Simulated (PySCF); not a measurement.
Gas-phase reaction: 2 CCl4 + H2 + C2H2 (acetylene) → 4 CHCl2

Energies from PySCF (xtb for GFN2), thermal terms from the rigid-rotor harmonic-oscillator model, ideal gas at 1 bar. † marks an energy on the PBE0/def2-TZVP geometry and frequencies; other levels use their own. Open shells (unrestricted): CHCl2 (multiplicity 2); the rest are closed-shell singlets. GFN2 has no spin-polarisation term. B3LYP is the form with VWN-RPA correlation. CHCl2: computed as isolated molecules; such fragments, hydroxides, amides, oligomers or adducts are transient or little studied in the gas. The harmonic model lacks anharmonicity and excited electronic states, which grow with temperature; levels with a mode under 35 cm⁻¹ are left out.

| level | ΔE electronic, kJ | ΔH°(298 K), kJ | ΔS°(298 K), J/K | ΔG°(1800 K), kJ |
|---|---|---|---|---|
| B3LYP/def2-TZVP† | 208 | 221 | 177 | -56 |
| BLYP/def2-TZVP† | 219 | 232 | 177 | -45 |
| GFN2-xTB | 384 | 399 | 159 | 158 |
| M06-2X/def2-TZVP† | 285 | 297 | 177 | 20 |
| PBE/def2-TZVP† | 219 | 232 | 177 | -46 |
| r2SCAN/def2-TZVP† | 190 | 202 | 177 | -75 |
| ωB97M-V/def2-TZVP† | 286 | 299 | 177 | 22 |
ΔH° is lowest at r2SCAN/def2-TZVP† and highest at GFN2-xTB. No reference value is set beside these.
